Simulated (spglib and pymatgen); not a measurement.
**Mg$_{2}$GeSe$_{4}$: a form to analyse**

An unreduced description of a crystal follows.

```xyz
28
Lattice="-0.3594 3.5294 -9.4487 -10.5641 10.5262 0.0822 12.3807 -4.8696 -2.2898" Properties=species:S:1:pos:R:3 pbc="T T T"
Ge    -2.2443     7.0508    -2.1750
Ge    -6.4198    10.3871    -6.1603
Ge     3.3631     2.8010    -2.6116
Ge    -0.8123     6.1373    -6.5969
Mg     0.0616     0.3606    -0.9026
Mg     0.3571     1.9384    -5.7148
Mg    -2.4366     3.7658    -3.2822
Mg    -5.2303     5.5931    -0.8495
Mg    -7.7187     9.0288    -3.2410
Mg     3.5741     3.0957    -9.1514
Mg    -4.9348     7.1709    -5.6618
Mg    -1.7080     8.3588    -9.1103
Se     8.9359    -1.3732    -3.0599
Se    -6.7556     7.7912    -1.0369
Se    -0.0373     6.1872    -8.8416
Se     0.9828     7.1845    -5.4468
Se    -4.0394     6.0036    -3.3251
Se     6.1349     3.6959    -9.9644
Se    -9.5508    13.0216    -8.2562
Se    -2.4981     7.8106    -6.5819
Se    -3.3787    10.5303    -9.3790
Se    -5.2257     9.5627    -4.2798
Se    -1.4284     4.0352    -5.7942
Se     2.6423     0.7400    -1.7895
Se     2.1691     3.6254    -4.4921
Se     4.8652     1.9219    -7.0646
Se     3.6990     5.3969    -7.7350
Se    -0.5585     5.3775    -2.1900
```

### Question
Find the space group, the conventional cell and the occupied Wyckoff positions.

### Answer
Orthorhombic, point group mmm, Pearson symbol oP28; the primitive cell holds 28 atoms. Sites, in one of the equivalent choices of origin:

Space group Pnma (No. 62); a = 13.4995 Å, b = 7.8545 Å, c = 6.3380 Å, α = β = γ = 90.00°

```
atom  site  symmetry       x       y       z
----  ----  --------  ------  ------  ------
Mg      4c       .m.  0.2308  0.2500  0.4973
Mg      4a        -1  0.0000  0.0000  0.0000
Ge      4c       .m.  0.0886  0.7500  0.4104
Se      4c       .m.  0.4071  0.2500  0.2784
Se      8d         1  0.1682  0.5156  0.2450
Se      4c       .m.  0.0708  0.2500  0.7481
```

The structure is the DFT-relaxed one (GGA, GGA+U or r2SCAN) of Materials Project entry mp-1192564. Worked out with spglib and pymatgen to 0.01 Å.
